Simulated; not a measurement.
Input and output of a self-consistent single point for ZrB2 (P6mm, 3 atoms in the cell) (unnamed code).

Level of theory: PBE (plane waves, PAW; the unnamed code).

The change in words: lattice scaled by 0.98; basis.ecutrho_ratio: default → 5. Reference geometry:
```
ZrB2
1.0
    1.59292    -2.75903     0.00000
    1.59292     2.75903     0.00000
    0.00000     0.00000     3.54765
Zr B
1 2
Direct
  0.00000   0.00000   0.01409
  0.33333   0.66667   0.50000
  0.66667   0.33333   0.50000
```

Reference input (self-consistent single point, DFT, PBE, plane waves, default PAW files): basis.ecutwfc = 420 eV; kpoints.mp_grid.grid = 12 12 9; hamiltonian.xc = pbe; hamiltonian.pseudopotentials = {kind: paw} (the program's default PAW files); scf.occupations.method = fermi_dirac; scf.occupations.width = 0.1 eV. This run's input differs from it in these lines:

Input for the unnamed code:
```diff
@@ -2,5 +2,5 @@
   lattice:
-    - [1.592925, -2.759027, 0.000000]
-    - [1.592925, 2.759027, 0.000000]
-    - [0.000000, 0.000000, 3.547650]
+    - [1.561066, -2.703846, 0.000000]
+    - [1.561066, 2.703846, 0.000000]
+    - [0.000000, 0.000000, 3.476697]
   atoms:
@@ -11,2 +11,3 @@
   ecutwfc: 420.0 eV
+  ecutrho_ratio: 5
 kpoints:
```

Log, with long lists cut:

```
SCF iter   1: F=—  HF=-4498.649086 eV  |F-HF|=—  |Δ(HF+E_count)|=         —  Δρ=1.33e-3  dr2=3.04e-4  ethr=1.77e-3  ⟨swp⟩=4.9  Hψ=6123  notcnv=0
all-band conjugate gradients solve this SCF's bands
preconditioner: auto → none
SCF iter   2: F=—  HF=-4498.649030 eV  |F-HF|=—  |Δ(HF+E_count)|=   5.59e-5  Δρ=7.76e-4  dr2=1.49e-4  ethr=1.69e-6  ⟨swp⟩=2.0  Hψ=2673  notcnv=0
SCF iter   3: F=—  HF=-4498.649040 eV  |F-HF|=—  |Δ(HF+E_count)|=   1.00e-5  Δρ=2.85e-4  dr2=2.20e-5  ethr=8.27e-7  ⟨swp⟩=2.0  Hψ=1735  notcnv=0
SCF iter   4: F=—  HF=-4498.649030 eV  |F-HF|=—  |Δ(HF+E_count)|=   9.90e-6  Δρ=9.15e-5  dr2=1.50e-6  ethr=1.22e-7  ⟨swp⟩=3.0  Hψ=2116  notcnv=0
SCF iter   5: F=—  HF=-4498.649029 eV  |F-HF|=—  |Δ(HF+E_count)|=   5.39e-7  Δρ=2.38e-5  dr2=1.49e-7  ethr=8.35e-9  ⟨swp⟩=2.1  Hψ=2091  notcnv=0
SCF iter   6: F=-4498.649029 eV  HF=-4498.649029 eV  |F-HF|=3.69e-8  |Δ(HF+E_count)|=   3.21e-8  Δρ=1.33e-5  dr2=4.49e-8  ethr=5.56e-10  ⟨swp⟩=5.0  Hψ=5737  notcnv=0
SCF 1 converged in 6 iterations: F = -4498.649029 eV  dr2 = 4.49e-8
Free energy (F): -4498.649029 eV
Internal energy: -4498.641459 eV  (E = F + TS)
E sigma→0 (E₀):  -4498.645244 eV
Entropy (-TS):   -0.007571 eV (-2.524 meV/atom)
Fermi energy:    16.601737 eV
--- Forces (eV/Å), atoms counted from 1 ---
  atom   1  Zr     0.00000000    -0.00000000    -0.83010802
  atom   2  B     -0.00000000    -0.00000000     0.41503944
  atom   3  B     -0.00000000     0.00000000     0.41503944
--- Stress (GPa, compression-positive) ---
       13.266697      -0.000000      -0.000000
       -0.000000      13.266697       0.000000
       -0.000000       0.000000      13.610146
  P = ⅓ Tr σ = 13.3812 GPa (133.812 kbar)
  The stress holds the Pulay correction. Without it, at fixed plane waves, as pw.x and ABINIT print it: P = 13.1670 GPa
```

The run converged in 6 iterations. Against the reference run the free energy rises by 19.7 meV/atom, the pressure goes from -2.30 to 13.38 GPa and the largest force goes from 0.682 to 0.830 eV/Å.

The starting cell has typed, rounded lattice constants, without a prior relaxation at this level. Its lattice was rescaled by up to half a per cent. One atom was moved a little off its site on purpose. For this run, on top of that: lattice scaled by 0.98. The unnamed code's pressure includes its estimate of the finite-basis (Pulay) stress.
